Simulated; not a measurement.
**Bands, cutoff and cost in G0W0 for MgI2 (1T monolayer)**

How do accuracy and time trade against each other in G0W0 on MgI2 (1T monolayer)?

Main program and level: unnamed code; G0W0 on PBEsol, plane waves, PAW.

**1. Set-up**

The cell holds 3 atoms: 1 Mg and 2 I. Its edges and angles: a = 4.072 Å, b = 4.072 Å, c = 29.900 Å, α = 90.0°, β = 90.0°, γ = 120.0°. It derives from I2Mg1. Vacuum lies along c.

The structure was relaxed with PBEsol-D3(BJ). The runs that relaxed it are not among those shown. Spin-orbit coupling is left out unless a step names it. The default PAW set here is soft_2. Its files were made with PBE. The Coulomb interaction is cut off across the vacuum.

**2. 255 empty bands, screening to 41 eV**

G0W0 replaces the xc potential by the self-energy, built once from these orbitals. Only a window of levels is corrected, while the sums run over the empty bands that the input names.

input.yaml reads:

```yaml
crystal:
  lattice:
    - [4.0722388092, 0.0, 0.0]
    - [-2.0361194046, 3.526662259, 0.0]
    - [0.0, 0.0, 29.9]
  atoms:
    - { symbol: Mg, position: [0.0, 0.0, 0.5] }
    - { symbol: I, position: [0.3333333333, 0.6666666667, 0.5561655002] }
    - { symbol: I, position: [0.6666666667, 0.3333333333, 0.4438344998] }
  periodic: [true, true, false]
kpoints:
  mp_grid: { grid: [3, 3, 1] }
hamiltonian:
  xc: pbesol
scf:
  occupations: { method: fixed }
gw:
  n_empty_bands: 255
  ecut_chi: 41
  qp_bands: [v2, c2]
  qp_kpoints: band_edges
  screening: { model: contour_deformation }
```

The run is started by

```console
dft run input.yaml --threads 4 --pin off --max-ram 17510MiB --backend cpu --events-out ev --progress --plain --runs-dir out
```

Numbers of over 12 decimals in the logs are rounded to 6 here.

The log of the run:

```text
Engine: dft, aarch64-unknown-linux-gnu
Pseudopotentials: kind: paw
Pseudopotential: Mg, paw, valence charge 10, recommended cutoff 420 eV (normal), Mg.paw
Pseudopotential: I, paw, valence charge 17, recommended cutoff 420 eV (normal), I.paw
Functional definition: PBEsol
  exchange = pbesol_x
  correlation = pbesol_c
Crystal: 3 atoms, lattice volume = 429.406 Å³
Basis set: ecut = 420 eV, 8355 PW (Γ)
Bands: 27, of which v1, the nominal top of the filled ones, is band 22 counted from 1 (21 counted from 0)
Symmetry: 12 space group operations
Space group: P-3m1 (ITA 164), of the structure as read, at distance tolerance 7.5e-5 Å
k-points: 3 of 9
Non-local potential: Mg, projectors of the file, l = 0: 3, l = 1: 2, l = 2: 1
Non-local potential: I, projectors of the file, l = 0: 2, l = 1: 2, l = 2: 2, l = 3: 2
PAW form: soft (Blöchl's): semilocal exchange-correlation on the pseudo side does not see the compensation charge
PAW frozen core: Mg, regenerated for the run's functional, and the local potential with it (the file was generated under x = pbe(κ = 0.804, μ = 0.219515), c = pbe(β = 0.066725))
PAW frozen core: I, regenerated for the run's functional, and the local potential with it (the file was generated under x = pbe(κ = 0.804, μ = 0.219515), c = pbe(β = 0.066725))
PAW one-centre angular grid: Mg, 110 points (default); XC on 64 Gauss nodes
PAW one-centre angular grid: I, 590 points (default); XC on 64 Gauss nodes
Initial density: superposition of atomic densities (neutral atoms: chi_scale 0, normalization atom), corrected by the library's trained network
Initial wavefunctions: pseudopotential atomic-orbital guess
Functional: x = pbesol(κ = 0.804, μ = 0.123457), c = pbesol(β = 0.046)
SCF iter   1: F=—  HF=-16779.628336 eV  |F-HF|=—  |Δ(HF+E_count)|=         —  Δρ=9.72e-4  dr2=3.99e-3  ethr=1.77e-3  ⟨swp⟩=9.0  Hψ=407  notcnv=0  defer=8
preconditioner: auto → Resta (q_TF=auto, 1.866 Å⁻¹)  ε∞=1.5  [insulator: Δε(μ)=4.038 eV  Ē_g=10.255 eV  n_scr=46 (ndim 8)  ℏωp=7.2 eV  f_vac=0.755  ε∞_Penn≈1.5  vacuum switching on, ρ_ref=7.6e-3 e/Å³]
SCF iter   2: F=—  HF=-16779.624608 eV  |F-HF|=—  |Δ(HF+E_count)|=   3.73e-3  Δρ=3.90e-4  dr2=3.74e-4  ethr=9.06e-6  ⟨swp⟩=5.7  Hψ=229  notcnv=0  defer=9
SCF iter   3: F=—  HF=-16779.624840 eV  |F-HF|=—  |Δ(HF+E_count)|=   2.32e-4  Δρ=1.28e-4  dr2=6.71e-5  ethr=8.51e-7  ⟨swp⟩=2.3  Hψ=151  notcnv=0  defer=8
SCF iter   4: F=—  HF=-16779.624913 eV  |F-HF|=—  |Δ(HF+E_count)|=   7.25e-5  Δρ=3.89e-5  dr2=8.94e-6  ethr=1.53e-7  ⟨swp⟩=4.0  Hψ=165  notcnv=0  defer=8
SCF iter   5: F=—  HF=-16779.624925 eV  |F-HF|=—  |Δ(HF+E_count)|=   1.21e-5  Δρ=1.03e-5  dr2=1.16e-6  ethr=2.03e-8  ⟨swp⟩=3.7  Hψ=141  notcnv=0  defer=9
SCF iter   6: F=-16779.624926 eV  HF=-16779.624926 eV  |F-HF|=1.73e-7  |Δ(HF+E_count)|=   7.36e-7  Δρ=3.08e-6  dr2=8.37e-8  ethr=2.27e-10  ⟨swp⟩=25.3  Hψ=693  notcnv=0
SCF 1 converged in 6 iterations: F = -16779.624926 eV  dr2 = 8.37e-8
  greatest PAW one-centre occupation: 1.000 electrons in one spin orbital (limit 2), on the Mg atom at site 0 (counted from 0), in its partial waves of l = 0
NSCF: frozen V_eff on 3 k-points
G₀W₀ screening: q 1/3
[... further progress lines ...]
NSCF: frozen V_eff on 1 k-points
SCF converged after 6 iterations
Free energy (F): -16779.624926 eV
Harris-Foulkes:  -16779.624926 eV  (|F-HF|=1.73e-7)
Internal energy: -16779.624926 eV  (E = F + TS)
E sigma→0 (E₀):  -16779.624926 eV
Fermi energy:    -6.235427 eV
--- Per-component energies (eV) ---
  E_band       = -1611.753185
  E_kinetic    = 455.979815
  E_local      = -74707.274720  (includes V_loc(G=0)·N_el)
  E_nonlocal   = -80.622875
  E_hartree    = 36939.285085
  E_xc         = -283.304009
  E_vxc        = -294.441650  (∫ρ·V_xc dr)
  E_paw        = -9756.085002  (= ΣΔE_a)
  E_vpaw       = -863.940277  (= ΣTr[D̂ρ^β])
  E_aug_tail   = 0.000016  (compensation charges beyond the density's cutoff)
  E_ewald      = 30651.513618
  E_core_change = 0.883146  (= ΣΔE_core)
  E_smearing   = -0.000000  (= −TS)
  E_closure    = 0.000000  (closes the sum)
  Σ components = -16779.624926   (vs F -16779.624926, Δ=0.00e0)
--- Band table (eV) ---
  k-point 0: bands = [... 18 lower, -6.5208, -6.5208, -6.2354, -6.2354, -2.1274, -1.3894 (-1.3894°), -0.3176 (-0.3276°), -0.2584, ... 1 higher]
  k-point 1: bands = [... 18 lower, -7.9764, -7.2982, -6.9815, -6.6319, -2.1972, -0.9063, -0.4176 (-0.4176°), 0.5297, ... 1 higher]
  k-point 2: bands = [... 18 lower, -8.9181, -8.4208, -7.1798, -7.1798, -1.8679, 0.0203, 0.0203, 1.7432, ... 1 higher]
  ° read free of the cell's end (the report's vacuum.weakly_bound_levels)
--- G₀W₀: contour deformation, 6 samples at zero and on the imaginary axis and 1 off it, 9 q-points, 255 empty bands' worth ---
  eigenvalues of the whole cell's RPA ε∞ on this k-mesh (on a slab, of 1 + 4πα/V) = 1.1667, 2.0507, 2.0507; static W/v taken at q = 0 is 0.620510
  bands read: the sum over 277 bands ends inside a degenerate multiplet in 1 slot, whose members it reads at an even weight; the widest, k=2: bands 277 to 278 (counted from 1) at 1/2 each
  gw.qp_kpoints: band_edges: 3 of 3 stored k-points solved, in 1 pass; an edge of the gap read off the rows below is read off those points alone
    ik  band        ε_KS         Σx   Σc(E_QP)       V_xc       Z   E_QP_lin       E_QP  E_QP is
     0    21     -6.2354   -18.0252     2.0011   -15.2353  0.7930    -7.0342    -7.0242  root
     0    22     -6.2354   -18.0252     2.0011   -15.2353  0.7930    -7.0342    -7.0242  root
     0    23     -2.1274    -6.3051    -3.1049   -10.4377  0.8227    -1.0841    -1.0998  root
     0    24     -1.3894    -5.5694    -3.4711   -10.1039  0.8096    -0.3080    -0.3262  root
     1    21     -6.9815   -17.0418     1.9949   -14.1633  0.7909    -7.8785    -7.8651  root
     1    22     -6.6319   -17.6427     2.0424   -14.7689  0.7901    -7.4749    -7.4634  root
     1    23     -2.1972    -6.3034    -3.2541   -10.6495  0.8078    -1.0869    -1.1052  root
     1    24     -0.9063    -4.5335    -3.1192    -8.5401  0.8205    -0.0070    -0.0190  root
     2    21     -7.1798   -16.9919     2.0462   -14.0392  0.7877    -8.1009    -8.0864  root
     2    22     -7.1798   -16.9919     2.0462   -14.0392  0.7877    -8.1009    -8.0864  root
     2    23     -1.8679    -6.8115    -3.1397   -11.0666  0.8079    -0.7333    -0.7526  root
     2    24      0.0203    -5.3658    -3.1876    -9.5617  0.8127     1.0457     1.0285  root
```

Run time: 15 s. Hardware: 4 threads of Arm Neoverse V2, shared host; peak memory 1.3 GiB; 58 s of CPU time.

Numbers from this step:

| Quantity | Value |
| --- | --- |
| bands summed | 277 |
| plane waves in the screening matrix | 259 |
| q-points in the mesh | 9 |
| G0W0 gap on the mesh | 5.919 eV |
| k of the valence top | 0, 0, 0 |
| k of the conduction bottom | 0, 0.3333, 0 |
| starting gap on the mesh | 4.038 eV |
| Z at the valence top | 0.7930 |
| Z at the conduction bottom | 0.8078 |
| least direct G0W0 gap on the computed points | 5.924 eV |

The gap on the mesh goes from 4.04 eV to 5.92 eV, a correction of +1.88 eV. Between the two edge states, bare exchange in place of the xc potential would open the gap by 7.14 eV, and correlation takes back 5.26 eV.

**3. 633 empty bands, screening to 75 eV**

Bands and screening cutoff are moved together, since each hides the error of the other.

Changes to input.yaml since step 2:

```diff
@@ -16,5 +16,6 @@
   occupations: { method: fixed }
+  convergence: { dr2_threshold: 1.0e-10 }
 gw:
-  n_empty_bands: 255
-  ecut_chi: 41
+  n_empty_bands: 633
+  ecut_chi: 75.0
   qp_bands: [v2, c2]
```

The log of the run:

```text
[...]
Crystal: 3 atoms, lattice volume = 429.406 Å³
Basis set: ecut = 420 eV, 8355 PW (Γ)
Bands: 27, of which v1, the nominal top of the filled ones, is band 22 counted from 1 (21 counted from 0)
[... 1 set-up line left out ...]
[...]
k-points: 3 of 9
[...]
SCF iter   1: F=—  HF=-16779.628336 eV  |F-HF|=—  |Δ(HF+E_count)|=         —  Δρ=9.72e-4  dr2=3.99e-3  ethr=1.77e-3  ⟨swp⟩=9.0  Hψ=407  notcnv=0  defer=8
[...]
SCF iter   8: F=-16779.624926 eV  HF=-16779.624926 eV  |F-HF|=7.64e-11  |Δ(HF+E_count)|=   5.46e-9  Δρ=7.32e-8  dr2=2.75e-11  ethr=1.00e-12  ⟨swp⟩=27.7  Hψ=662  notcnv=0
SCF 1 converged in 8 iterations: F = -16779.624926 eV  dr2 = 2.75e-11
[...]
NSCF: frozen V_eff on 3 k-points
G₀W₀ screening: q 1/3
[... further progress lines ...]
[...]
SCF converged after 8 iterations
Free energy (F): -16779.624926 eV
[...]
Internal energy: -16779.624926 eV  (E = F + TS)
E sigma→0 (E₀):  -16779.624926 eV
Fermi energy:    -6.235291 eV
[...]
--- Band table (eV) ---
  k-point 0: bands = [... 18 lower, -6.5207, -6.5207, -6.2353, -6.2353, -2.1272, -1.3892 (-1.3892°), -0.3195 (-0.3295°), -0.2601, ... 1 higher]
  k-point 1: bands = [... 18 lower, -7.9763, -7.2980, -6.9814, -6.6318, -2.1970, -0.9062, -0.4174 (-0.4174°), 0.5296, ... 1 higher]
  k-point 2: bands = [... 18 lower, -8.9179, -8.4206, -7.1797, -7.1797, -1.8677, 0.0205, 0.0205, 1.7434, ... 1 higher]
  ° read free of the cell's end (the report's vacuum.weakly_bound_levels)
[...]
0    21     -6.2353   -18.0252     1.6538   -15.2353  0.7871    -7.3928    -7.3714  root
     0    22     -6.2353   -18.0252     1.6538   -15.2353  0.7871    -7.3928    -7.3714  root
     0    23     -2.1272    -6.3047    -3.2458   -10.4371  0.8223    -1.2295    -1.2407  root
     0    24     -1.3892    -5.5693    -3.6026   -10.1038  0.8097    -0.4441    -0.4575  root
     1    21     -6.9814   -17.0418     1.6930   -14.1633  0.7855    -8.1917    -8.1670  root
     1    22     -6.6318   -17.6428     1.7138   -14.7689  0.7845    -7.8152    -7.7918  root
     1    23     -2.1970    -6.3033    -3.4415   -10.6495  0.8065    -1.2802    -1.2923  root
     1    24     -0.9062    -4.5333    -3.2384    -8.5398  0.8203    -0.1294    -0.1381  root
     2    21     -7.1797   -16.9920     1.7519   -14.0392  0.7826    -8.4068    -8.3806  root
     2    22     -7.1797   -16.9920     1.7519   -14.0392  0.7826    -8.4068    -8.3806  root
     2    23     -1.8677    -6.8115    -3.3511   -11.0666  0.8060    -0.9516    -0.9637  root
     2    24      0.0205    -5.3658    -3.3496    -9.5617  0.8116     0.8783     0.8668  root
```

It took 73 s on 4 threads; peak memory 3.3 GiB; 4.6 min of CPU time.

Numbers from this step:

* bands summed: 655
* plane waves in the screening matrix: 613
* q-points in the mesh: 9
* G0W0 gap on the mesh: 6.079 eV
* k of the valence top: 0, 0, 0
* k of the conduction bottom: 0, 0.3333, 0
* starting gap on the mesh: 4.038 eV
* Z at the valence top: 0.7871
* Z at the conduction bottom: 0.8065
* least direct G0W0 gap on the computed points: 6.131 eV

Against the run with 3×3×1 mesh, 255 empty bands, screening to 41 eV, the gap moves by +0.16 eV.

**4. The runs together**

Times are wall times on 4 threads of Arm Neoverse V2, shared host, good to a factor of about two.

```csv
mesh,files,frequency,bands summed,cutoff (eV),start (eV),G0W0 (eV),time,host memory (GiB)
3×3×1,default PAW,contour deformation,277,41,4.038,5.919,15 s,1.3
3×3×1,default PAW,contour deformation,655,75,4.038,6.079,73 s,3.3
```

How the two edges are built up, in eV (the quasiparticle level is the starting level plus Σx plus Σc less Vxc):

```csv
run,edge,start,Σx,Σc,Vxc,Z,QP
277 bands,valence top,-6.24,-18.03,2.00,-15.24,0.79,-7.02
277 bands,conduction bottom,-2.20,-6.30,-3.25,-10.65,0.81,-1.11
655 bands,valence top,-6.24,-18.03,1.65,-15.24,0.79,-7.37
655 bands,conduction bottom,-2.20,-6.30,-3.44,-10.65,0.81,-1.29
```

**5. What came out**

```json
{
 "277 bands, 41 eV": "5.919 eV",
 "655 bands, 75 eV": "6.079 eV",
 "estimated limit in bands and cutoff": "6.20 eV",
 "mesh and start": "3×3×1, PBEsol"
}
```

What this shows: A line in one over the bands through the two rungs gives 6.20 eV, +0.12 eV from the top rung; with two points alone it is an unchecked estimate. The rungs stand 0.28 eV (277 bands) and 0.12 eV (655 bands) from it. From 277 to 655 bands the gap moves by +0.16 eV while the time grows 4.7-fold. Σc changes by −0.35 eV at the valence top and −0.19 eV at the conduction bottom, so both edges matter. The 3×3×1 mesh misses a band edge: over a band path and the mesh of a run apart the PBEsol gap is 3.59 eV, so the G0W0 gap over the zone may lie about 0.45 eV below its value on the mesh. The mesh in the plane is coarse for a sheet; gap and any exciton binding can still move on denser ones. The many-body steps are scalar-relativistic: spin-orbit coupling is not in them.

[Paths, hosts, dates, memory and timing lines, banners, echoed tables and standing remarks are left out of the program output.]

[Logs are printed without paths, hosts, clocks, repeated set-up lines and the standing remarks that a program may print on its own settings, such as how far it seeks lower states.]

[Runs of the session that timed out or met a known fault of the program may be left out.]

[Cells called generated may have been cut or substituted from an entry of the Crystallography Open Database or the Materials Project.]

[Hosts, paths, dates, database ids (printed as entryN), source tags and the programs' standing remarks are cut or masked in the printed files.]
